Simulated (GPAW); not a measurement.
# How SiAu3 absorbs and reflects light

Aim: the dielectric function of SiAu3, and the optical constants that follow from it.

Program: GPAW 26.7.0. Level of theory: DFT, LDA, plane-wave PAW (GPAW data sets), scalar-relativistic, RPA, optical limit. Results are calculated unless marked as measured.

## (1) The structure

It takes space group Fm-3m (No. 225, cubic). The conventional cell has a = 6.571 Å, b = 6.571 Å, c = 6.571 Å, α = 90.00°, β = 90.00°, γ = 90.00°. Nearest to Au lie 8 Au at 2.85 Å. Nearest to Au lie 4 Si at 2.85 Å and 4 Au at 2.85 Å. Si has 8 Au at 2.85 Å nearest. Farther neighbours are not listed.

## (2) Ground state

First the ground state: is it a metal or has it a gap?

This step: DFT, LDA, plane-wave PAW (GPAW data sets), scalar-relativistic, ground state (GPAW 26.7.0).

File gs.py:

```python
from ase import Atoms
from ase.dft.bandgap import bandgap
from gpaw import GPAW, PW, FermiDirac

atoms = Atoms(['Au', 'Au', 'Au', 'Si'],
              cell=[[0.000000000000, 3.285734000000, 3.285734000000],
                    [3.285734000000, 0.000000000000, 3.285734000000],
                    [3.285734000000, 3.285734000000, 0.000000000000]],
              scaled_positions=[[0.500000000000, 0.500000000000, 0.500000000000],
                                [0.750000000000, 0.750000000000, 0.750000000000],
                                [0.250000000000, 0.250000000000, 0.250000000000],
                                [0.000000000000, 0.000000000000, 0.000000000000]],
              pbc=[True, True, True])
atoms.calc = GPAW(mode=PW(400), xc='LDA', kpts={'size': (6, 6, 6), 'gamma': True},
                  occupations=FermiDirac(0.05), maxiter=150, txt='gs.txt')
print('energy (eV)', atoms.get_potential_energy())
print('Fermi level (eV)', atoms.calc.get_fermi_level())
print('valence electrons', atoms.calc.get_number_of_electrons())
print('gap (eV)', bandgap(atoms.calc, output=None)[0])
print('direct gap (eV)', bandgap(atoms.calc, direct=True, output=None)[0])
atoms.calc.write('gs.gpw')
```

Launch:

```console
$ OMP_NUM_THREADS=1 python gs.py
```

Numbers of over 12 decimals in the logs are rounded to 6 here.

What it wrote:

```text
__  _  _
 | _ |_)|_||  |
 |__||  | ||/\| - 26.7.0

Versions:
  Python: 3.12.14
  ASE:    3.29.0
  Numpy:  2.5.5
  Scipy:  1.18.1
  Libxc:  7.0.0

Input parameters:
  mode=PW(ecut=400.0),
  kpts=MonkhorstPack(size=(6, 6, 6), gamma=True),
  maxiter=150,
  occupations=Occupations(name='fermi-dirac', width=0.05, fixmagmom=False),
  xc=XC(name='LDA')

Diagonalizing LCAO Hamiltonian
Converting LCAO to pw mode

                      Au

                 Au

            Au

       Si

Atoms  # Å, Bohr magnetons
|   | symbol |        x |        y |        z |    initial magnetic moments |
| 0 |     Au | 3.285734 | 3.285734 | 3.285734 | ( 0.0000,  0.0000,  0.0000) |
| 1 |     Au | 4.928601 | 4.928601 | 4.928601 | ( 0.0000,  0.0000,  0.0000) |
| 2 |     Au | 1.642867 | 1.642867 | 1.642867 | ( 0.0000,  0.0000,  0.0000) |
| 3 |     Si | 0.000000 | 0.000000 | 0.000000 | ( 0.0000,  0.0000,  0.0000) |

Unit cell  # Å
| periodic |        x |        y |        z |  lengths |    angles |
|      yes | 0.000000 | 3.285734 | 3.285734 | 4.646730 | 60.000000 |
|      yes | 3.285734 | 0.000000 | 3.285734 | 4.646730 | 60.000000 |
|      yes | 3.285734 | 3.285734 | 0.000000 | 4.646730 | 60.000000 |

Number of symmetries: 48
Symmetry operations  # r_c * U_cc + t_c -> r_c
|    | kind |            matrix            |
|  0 |  σ   |  1, 0, 0,  1, 0,-1,  1,-1, 0 |
|  1 |  C2  |  1, 0, 0,  1,-1, 0,  1, 0,-1 |
|  2 |  E   |  1, 0, 0,  0, 1, 0,  0, 0, 1 |
|  3 |  σ   |  1, 0, 0,  0, 0, 1,  0, 1, 0 |
|  4 |  C4  |  1, 0,-1,  1, 0, 0,  1,-1, 0 |
|  5 |  S6  |  1, 0,-1,  1,-1, 0,  1, 0, 0 |
|  6 |  σ   |  1, 0,-1,  0, 1,-1,  0, 0,-1 |
|  7 |  C3  |  1, 0,-1,  0, 0,-1,  0, 1,-1 |
|  8 |  S6  |  1,-1, 0,  1, 0, 0,  1, 0,-1 |
|  9 |  C4  |  1,-1, 0,  1, 0,-1,  1, 0, 0 |
| 10 |  C3  |  1,-1, 0,  0,-1, 1,  0,-1, 0 |
| 11 |  σ   |  1,-1, 0,  0,-1, 0,  0,-1, 1 |
| 12 |  σ   |  0, 1, 0,  1, 0, 0,  0, 0, 1 |
| 13 |  C4  |  0, 1, 0,  0, 1,-1, -1, 1, 0 |
| 14 |  C3  |  0, 1, 0,  0, 0, 1,  1, 0, 0 |
| 15 |  S6  |  0, 1, 0, -1, 1, 0,  0, 1,-1 |
| 16 |  C2  |  0, 1,-1,  1, 0,-1,  0, 0,-1 |
| 17 |  σ   |  0, 1,-1,  0, 1, 0, -1, 1, 0 |
| 18 |  S4  |  0, 1,-1,  0, 0,-1,  1, 0,-1 |
| 19 |  C4  |  0, 1,-1, -1, 1, 0,  0, 1, 0 |
| 20 |  C3  |  0, 0, 1,  1, 0, 0,  0, 1, 0 |
| 21 |  σ   |  0, 0, 1,  0, 1, 0,  1, 0, 0 |
| 22 |  S6  |  0, 0, 1,  0,-1, 1, -1, 0, 1 |
| 23 |  C4  |  0, 0, 1, -1, 0, 1,  0,-1, 1 |
| 24 |  S4  |  0, 0,-1,  1, 0,-1,  0, 1,-1 |
| 25 |  C3  |  0, 0,-1,  0, 1,-1,  1, 0,-1 |
| 26 |  C2  |  0, 0,-1,  0,-1, 0, -1, 0, 0 |
| 27 |  S6  |  0, 0,-1, -1, 0, 0,  0,-1, 0 |
| 28 |  S4  |  0,-1, 1,  1,-1, 0,  0,-1, 0 |
| 29 |  C4  |  0,-1, 1,  0, 0, 1, -1, 0, 1 |
| 30 |  C2  |  0,-1, 1,  0,-1, 0,  1,-1, 0 |
| 31 |  σ   |  0,-1, 1, -1, 0, 1,  0, 0, 1 |
| 32 |  C3  |  0,-1, 0,  1,-1, 0,  0,-1, 1 |
| 33 |  S6  |  0,-1, 0,  0, 0,-1, -1, 0, 0 |
| 34 |  S4  |  0,-1, 0,  0,-1, 1,  1,-1, 0 |
| 35 |  C2  |  0,-1, 0, -1, 0, 0,  0, 0,-1 |
| 36 |  C2  | -1, 1, 0,  0, 1, 0,  0, 1,-1 |
| 37 |  S6  | -1, 1, 0,  0, 1,-1,  0, 1, 0 |
| 38 |  S4  | -1, 1, 0, -1, 0, 1, -1, 0, 0 |
| 39 |  C3  | -1, 1, 0, -1, 0, 0, -1, 0, 1 |
| 40 |  S6  | -1, 0, 1,  0, 0, 1,  0,-1, 1 |
| 41 |  C2  | -1, 0, 1,  0,-1, 1,  0, 0, 1 |
| 42 |  C3  | -1, 0, 1, -1, 1, 0, -1, 0, 0 |
| 43 |  S4  | -1, 0, 1, -1, 0, 0, -1, 1, 0 |
| 44 |  C2  | -1, 0, 0,  0, 0,-1,  0,-1, 0 |
| 45 |  i   | -1, 0, 0,  0,-1, 0,  0, 0,-1 |
| 46 |  σ   | -1, 0, 0, -1, 1, 0, -1, 0, 1 |
| 47 |  C2  | -1, 0, 0, -1, 0, 1, -1, 1, 0 |

BZ-sampling:
  Number of BZ points: 216
  Number of IBZ points: 16

  Monkhorst-Pack size: [6, 6, 6]
  Monkhorst-Pack shift: [0.083333, 0.083333, 0.083333]

K-points  # in reciprocal-cell coordinates
|     |                                coordinates |     weight |
|   0 | (  0.00000000,   0.00000000,   0.00000000) | 0.00462963 |
|   1 | (  0.16666667,   0.16666667,   0.00000000) | 0.02777778 |
|   2 | (  0.16666667,   0.16666667,   0.16666667) | 0.03703704 |
|   3 | (  0.33333333,   0.16666667,   0.16666667) | 0.05555556 |
|   4 | (  0.33333333,   0.33333333,  -0.33333333) | 0.05555556 |
|   5 | (  0.33333333,   0.33333333,   0.00000000) | 0.02777778 |
|   6 | (  0.33333333,   0.33333333,   0.16666667) | 0.11111111 |
|   7 | (  0.33333333,   0.33333333,   0.33333333) | 0.03703704 |
|   8 | (  0.50000000,   0.33333333,  -0.33333333) | 0.11111111 |
|   9 | (  0.50000000,   0.33333333,  -0.16666667) | 0.05555556 |
| ... |                                            |            |
|  15 | (  0.50000000,   0.50000000,   0.50000000) | 0.01851852 |

Plane wave coefficients: 1308
Cutoff: 400.0 eV

Spin-components: 1 (collinear spins)
Bands:           27
Projectors:      23
Spin-degeneracy: 2
Datatype:        complex128

Parallelization:
  kpt:    1
  domain: 1
  band:   1

Density:
  Valence electrons: 37.0
  Components: 1
  Grid points: [24 24 24]
  Charge: 0.0  # |e|

Potential:
  Grid points: [24 24 24]

species:
  Au:
    name:    Gold
    id:
    Z:       79.0
    valence: 11
    core:    68
    charge:  0.0  # [|e|]
    compensation charges:
      type: gauss
      rc: 0.42  # [Å]
      lmax: 2
    cutoffs:
      filter: 2.33  # [Å]
      core: 2.81  # [Å]
    projectors
    | kind |    occ | energy [eV] | rcut [Å] |
    |   6s |  1.000 |      -6.048 |    1.323 |
    |   6p |  0.000 |      -0.888 |    1.323 |
    |   5d | 10.000 |      -7.129 |    1.323 |
    |    s |        |      21.163 |    1.323 |
    |    p |        |      26.323 |    1.323 |
    |    d |        |      20.082 |    1.323 |

    Using partial waves for Au as LCAO basis

  Si:
    name:    Silicon
    id:
    Z:       14.0
    valence: 4
    core:    10
    charge:  0.0  # [|e|]
    compensation charges:
      type: gauss
      rc: 0.33  # [Å]
      lmax: 2
    cutoffs:
      filter: 1.86  # [Å]
      core: 2.06  # [Å]
    projectors
    | kind |    occ | energy [eV] | rcut [Å] |
    |   3s |  2.000 |     -10.878 |    1.058 |
    |   3p |  2.000 |      -4.162 |    1.058 |
    |    s |        |      16.334 |    1.058 |
    |    p |        |      23.049 |    1.058 |
    |    d |        |       0.000 |    1.058 |

    Using partial waves for Si as LCAO basis

Reference energy: -1556799.431989  # eV

eigensolver:
  PPCG
  Converge bands: occupied
  niter=2

density mixing:
  MSR1-Mixer
  Pratt-step length: 0.05
  Maximum mixing coefficient: 0.75
  Old densities: 10
  SVD Regularization: 0.005
  Good broyden scale: 1.0
  Trust region scale: 1.0
  Backstep threshold: 4.0
  History deletion threshold: 6.0
  Fourier metric: weight=20.0, sigma=0.015

occupation numbers:
  Fermi-Dirac:
    width: 0.0500  # eV

poisson solver:
  ecut: 3200.0  # eV

xc functional:
  name: None

convergence criteria:
- Maximum [total energy] change in last 3 cyles: 0.0005 eV / valence electron
- Maximum integral of absolute [dens]ity change: 0.0001 electrons / valence electron
- Maximum integral of absolute [eigenst]ate change: 4e-08 eV^2 / valence electron
maximum number of iterations: 150

SCF iterations
|iter     |      energy | eigst |  dens |
|iter:   1||  -19.843070 | +0.12 |       |
|iter:   2||  -19.452449 | -1.95 | -1.02 |
|iter:   3||  -18.310555 | -1.16 | -1.08 |
|iter:   4||  -18.287577 | -3.12 | -1.92 |
|iter:   5||  -18.281251 | -3.88 | -2.19 |
|iter:   6||  -18.280360c| -4.56 | -2.69 |
|iter:   7||  -18.280252c| -5.18 | -3.22 |
|iter:   8||  -18.280252c| -7.06 | -3.98 |
|iter:   9||  -18.280252c| -7.75c| -4.34c|

Converged in 9 steps
SCF loop duration: 15.885 s (1.765 s/step)
Energy contributions relative to reference atoms: (reference = -1556799.431989)

Energy contributions:
  Kinetic:         -34.129103
  Coulomb:          28.252608
  Zero:              0.264602
  External:          0.000000
  Xc:              -12.661913
  Entropy:          -0.012891
  Spinorbit:         0.000000
  ----------------------------
  Free energy:     -18.286697
  Extrapolated:    -18.280252

dipole moment: (-14.478739, -14.478739, -14.478739)  # |e|*Ang

Fermi level: 9.101
Eigenvalues  # (at kpt = [0.000, 0.000, 0.000])
| band index |      eig [eV] | occ [0-2] |
|          0 |        -2.183 |     2.000 |
|        ... |               |           |
|          9 |         5.439 |     2.000 |
|         10 |         5.439 |     2.000 |
|         11 |         5.439 |     2.000 |
|         12 |         5.643 |     2.000 |
|         13 |         5.643 |     2.000 |
|         14 |         5.684 |     2.000 |
|         15 |         5.684 |     2.000 |
|         16 |         6.795 |     2.000 |
|         17 |        10.584 |     0.000 |
|         18 |        10.584 |     0.000 |
|         19 |        10.584 |     0.000 |
|         20 |        11.139 |     0.000 |
|         21 |        12.798 |     0.000 |
|         22 |        12.798 |     0.000 |
|         23 |        12.798 |     0.000 |
|         24 |        15.069 |     0.000 |
|        ... |               |           |
|         26 |        15.069 |     0.000 |

No gap
No difference between direct/indirect transitions

--- standard output ---
energy (eV) -18.280252
Fermi level (eV) 9.101300
valence electrons 37.0
gap (eV) 0.0
direct gap (eV) 0.0
```

The job ended after 22 s (1 thread of AMD EPYC 7R43, shared host; peak memory 0.16 GiB).

Numbers from this step:

```
energy       : -18.28 eV
Fermi energy : 9.101 eV
electrons    : 37
```

There are states at the Fermi level within the smearing, so the occupations stay smeared and the carriers get a Drude term.

## (3) Bands for the response

The response needs many more empty bands than the density does.

This step: DFT, LDA, plane-wave PAW (GPAW data sets), scalar-relativistic, bands at fixed density (GPAW 26.7.0).

File nscf.py:

```python
from ase.dft.bandgap import bandgap
from gpaw import GPAW, FermiDirac

calc = GPAW('gs.gpw').fixed_density(kpts={'size': (8, 8, 8), 'gamma': True}, nbands=60, convergence={'bands': 54},
                                    occupations=FermiDirac(0.05), txt='nscf.txt')
print('gap (eV)', bandgap(calc, output=None)[0])
print('direct gap (eV)', bandgap(calc, direct=True, output=None)[0])
print('top band over the Fermi level (eV)', min(calc.get_eigenvalues(kpt=k)[53] for k in range(len(calc.get_ibz_k_points()))) - calc.get_fermi_level())
calc.write('full.gpw', mode='all')
```

Launch:

```console
$ OMP_NUM_THREADS=1 python nscf.py
```

What it wrote:

```text
Diagonalizing LCAO Hamiltonian
Converting LCAO to pw mode
convergence criteria:
- Maximum integral of absolute [eigenst]ate change: 4e-08 eV^2 / valence electron
maximum number of iterations: 150

SCF iterations
|iter     |      energy | eigst |  dens |
|iter:   1||             | +3.18 |       |
|iter:   2||             | +2.02 |       |
|iter:   3||             | +0.86 |       |
|iter:   4||             | -0.30 |       |
|iter:   5||             | -1.16 |       |
|iter:   6||             | -2.11 |       |
|iter:   7||             | -2.91 |       |
|iter:   8||             | -3.81 |       |
|iter:   9||             | -4.61 |       |
|iter:  10||             | -5.49 |       |
|iter:  11||             | -6.30 |       |
|iter:  12||             | -7.07 |       |
|iter:  13||             | -7.49c|       |
SCF steps: 13
  __  _  _
 | _ |_)|_||  |
 |__||  | ||/\| - 26.7.0

Versions:
  Python: 3.12.14
  ASE:    3.29.0
  Numpy:  2.5.5
  Scipy:  1.18.1
  Libxc:  7.0.0

Input parameters:
  mode=PW(ecut=400.0),
  convergence={'bands': 54},
  gpts=array([24, 24, 24]),
  kpts=MonkhorstPack(size=(8, 8, 8), gamma=True),
  maxiter=150,
  nbands=60,
  occupations=Occupations(name='fermi-dirac', width=0.05, fixmagmom=False),
  parallel={},
  xc=XC(name='LDA')

--- standard output ---
gap (eV) 0.0
direct gap (eV) 0.0
top band over the Fermi level (eV) 28.471891
```

It took 1.8 min on 1 thread; peak memory 0.2 GiB.

## (4) Dielectric function, RPA

Local fields let the induced charge screen the field inside the cell, which as a rule lowers ε, most along directions where the density is uneven.

This step: DFT, LDA, plane-wave PAW (GPAW data sets), scalar-relativistic, RPA, optical limit (GPAW 26.7.0).

File df.py:

```python
from gpaw.response.df import DielectricFunction

df = DielectricFunction('full.gpw', frequencies={'type': 'nonlinear', 'domega0': 0.03, 'omega2': 8},
                        ecut=80,
                        eta=0.1,
                        nbands=54,
                        rate=0.1,
                        txt='df.txt')
for direction in ['x']:
    df.get_dielectric_function(xc='RPA', direction=direction, filename=f'df_{direction}.csv')
```

Launch:

```console
$ OMP_NUM_THREADS=1 python df.py
```

What it wrote:

```text
Using integrator: PointIntegrator
NonLinearFrequencyDescriptor(from 0.000 to 42.921 eV, 445 points)
Nonperiodic BCs:  [False False False]
Using integrator: PointIntegrator
NonLinearFrequencyDescriptor(from 0.000 to 42.921 eV, 445 points)
Nonperiodic BCs:  [False False False]
Using integrator: PointIntegrator

Calculating chi0 body with:
    Ground state adapter containing:
    Number of spins: 1
    Number of kpoints: 512
    Number of irreducible kpoints: 29
    Number of completely occupied states: 17
    Number of partially occupied states: 20

    Linear response parametrization:
    q_c: [0.0, 0.0, 0.0]
    Number of frequency points: 445
    Planewave cutoff: 80.0
    Number of bands: 54
    Number of planewaves: 113
    Broadening (eta): 0.1

Integrating chi0 body.

Symmetries of q_c:
    Direct symmetries (Uq -> q): 48
    Indirect symmetries (TUq -> q): 0
In total 48 allowed symmetries.

29 groups of equivalent kpoints. 94.3359375% reduction.

Integral kind: spectral function

Calculating chi0 optical extensions with:
    Ground state adapter containing:
    Number of spins: 1
    Number of kpoints: 512
    Number of irreducible kpoints: 29
    Number of completely occupied states: 17
    Number of partially occupied states: 20

    Linear response parametrization:
    Number of frequency points: 445
    Planewave cutoff: 80.0
    Number of bands: 54
    Number of planewaves: 113
    Broadening (eta): 0.1
Integrating chi0 head and wings.

Symmetries of q_c:
    Direct symmetries (Uq -> q): 48
    Indirect symmetries (TUq -> q): 0
In total 48 allowed symmetries.

29 groups of equivalent kpoints. 94.3359375% reduction.

Integral kind: spectral function wings

Calculating drude chi0 with:
    Number of frequency points:445
    Plasma frequency decay rate: 0.1 eV

    Ground state adapter containing:
    Number of spins: 1
    Number of kpoints: 512
    Number of irreducible kpoints: 29
    Number of completely occupied states: 17
    Number of partially occupied states: 20

Symmetries of q_c:
    Direct symmetries (Uq -> q): 48
    Indirect symmetries (TUq -> q): 0
In total 48 allowed symmetries.

29 groups of equivalent kpoints. 94.3359375% reduction.

Integral kind: intraband
Plasma frequency:
[[3.09+0.j 0.  +0.j 0.  -0.j]
 [0.  +0.j 3.09+0.j 0.  -0.j]
 [0.  -0.j 0.  -0.j 3.09+0.j]]
```

Wall time 43 s (1 thread); peak memory 0.5 GiB.

The Im ε, E ∥ x has structure finer than the step of the table below, so its rows give means over 1 eV, whole bins alone (the curve runs from 0.305 to 19.9 eV). Peaks (eV: height): 0.7: 142, 1.6: 46.9.

Sum at mesh points, not converged in k. Table of Im ε, E ∥ x by photon energy; means over each step:

```csv
photon energy (eV),"Im ε, E ∥ x"
1,73.8
2,28.8
3,12.4
4,8.65
5,5.99
6,4.97
7,3.95
8,2.96
9,1.92
10,1.43
11,1.21
12,1.29
13,1.13
14,1.01
15,1.02
16,0.894
17,0.796
18,0.610
19,0.599
```

Values under 1 per cm are given as 1; sum at mesh points, not converged in k. Table of absorption coefficient, E ∥ x by photon energy:

```csv
photon energy (eV),"absorption coefficient, E ∥ x (1/cm)"
1.01,7.1e5
1.99,9.1e5
3.02,1.0e6
3.98,1.1e6
4.98,1.1e6
6.02,1.2e6
6.99,1.3e6
8.03,1.4e6
9.02,1.3e6
10.03,1.2e6
11.03,1.0e6
12.02,1.1e6
13.00,1.2e6
14.04,1.1e6
14.96,1.1e6
16.03,1.1e6
16.96,1.1e6
18.05,8.6e5
18.97,8.7e5
```

The Im ε, E ∥ x has structure finer than the step of the table below, so its rows give means over 1 eV, whole bins alone (the curve runs from 0.305 to 19.9 eV). Peaks (eV: height): without local fields 0.7: 143, 1.6: 52.9; with local fields 0.7: 142, 1.6: 46.9.

Sum at mesh points, not converged in k. Table of Im ε, E ∥ x by photon energy; means over each step:

```csv
photon energy (eV),without local fields,with local fields
1,74.6,73.8
2,30.4,28.8
3,12.0,12.4
4,7.86,8.65
5,5.84,5.99
6,4.88,4.97
7,4.01,3.95
8,3.03,2.96
9,1.99,1.92
10,1.50,1.43
11,1.35,1.21
12,1.46,1.29
13,1.24,1.13
14,1.11,1.01
15,1.14,1.02
16,0.992,0.894
17,0.870,0.796
18,0.659,0.610
19,0.653,0.599
```

The reflectivity at normal incidence, E ∥ x has structure finer than the step of the table below, so its rows give means over 1 eV, whole bins alone (the curve runs from 0.305 to 19.9 eV). Peaks (eV: height): 1.2: 80.1, 1.9: 72.4, 2.4: 70.2, 8.6: 53.0, 11.9: 29.2.

Sum at mesh points, not converged in k. Reflectivity at normal incidence, E ∥ x against photon energy; means over each step:

```csv
photon energy (eV),"reflectivity at normal incidence, E ∥ x (%)"
1,72.7
2,67.5
3,60.9
4,55.8
5,48.3
6,46.6
7,44.1
8,46.8
9,46.1
10,41.0
11,29.4
12,26.5
13,24.1
14,18.6
15,18.5
16,16.5
17,17.7
18,15.5
19,11.0
```

The loss function −Im 1/ε at q → 0, E ∥ x has structure finer than the step of the table below, so its rows give means over 0.5 eV, whole bins alone (the curve runs from 0.305 to 19.9 eV). Peaks (eV: height): 11.10: 0.848, 13.60: 1.07, 17.94: 1.72.

Sum at mesh points, not converged in k. Loss function −Im 1/ε at q → 0, E ∥ x against energy loss; means over each step:

```csv
energy loss (eV),"loss function −Im 1/ε at q → 0, E ∥ x"
1.0,0.0108
1.5,0.0245
2.0,0.0343
2.5,0.0387
3.0,0.0592
3.5,0.0772
4.0,0.0856
4.5,0.113
5.0,0.133
5.5,0.147
6.0,0.154
6.5,0.180
7.0,0.192
7.5,0.195
8.0,0.223
8.5,0.225
9.0,0.310
9.5,0.341
10.0,0.439
10.5,0.538
11.0,0.743
11.5,0.663
12.0,0.699
12.5,0.799
13.0,0.812
13.5,0.990
14.0,0.962
14.5,0.964
15.0,0.963
15.5,1.11
16.0,1.10
16.5,1.11
17.0,1.31
17.5,1.40
18.0,1.64
18.5,1.60
19.0,1.35
19.5,1.58
```

At chosen wavelengths:

```csv
wavelength (nm),n,k,R (%),1/α
1550,8.29,7.471,76.7,17 nm
1064,4.08,7.423,79.9,11 nm
800,4.60,5.052,67.7,13 nm
633,2.40,4.706,71.5,11 nm
405,1.64,3.230,62.3,10.0 nm
365,1.97,2.714,51.3,11 nm
248,1.39,2.189,47.1,9.0 nm
```

A polished face would reflect 64 % of daylight and look light grey (CIE x = 0.311, y = 0.326 under D65).

## (5) What came out

What this shows: At this level (LDA, RPA) SiAu3 is a metal. The mesh is too coarse to trust the carriers' weight, the reflectivity or the colour to better than tens of per cent. A polished face would reflect 64 % of daylight and look light grey (CIE x = 0.311, y = 0.326 under D65). The carriers' damping of 0.1 eV is typed, not computed; it shapes the response at the lowest energies. Spin-orbit coupling is left out although heavy atoms are present. In this version of GPAW the matrix elements of the optical limit are incomplete, which can lower ε − 1 by up to a tenth where first-row anions or d states rule, and shift it by more in d metals. GPAW's carrier term has the form −ωp²/(ω + i·rate)², which damps like twice the rate and fails at low energy, so the curves leave the lowest energies out. The sum runs over mesh points 0.21 Å⁻¹ apart with no interpolation, so peaks are partly noise of the mesh, and the Drude plasma energy, a sum over the Fermi surface, isn't converged.

[Machine, clock and banner lines and Python warnings are left out of the logs.]

[Logs are printed without paths, hosts, clocks, repeated set-up lines and the standing remarks that a program may print on its own settings, such as how far it seeks lower states.]

[Hosts, paths, dates, database ids (printed as entryN), source tags and the programs' standing remarks are cut or masked in the printed files.]
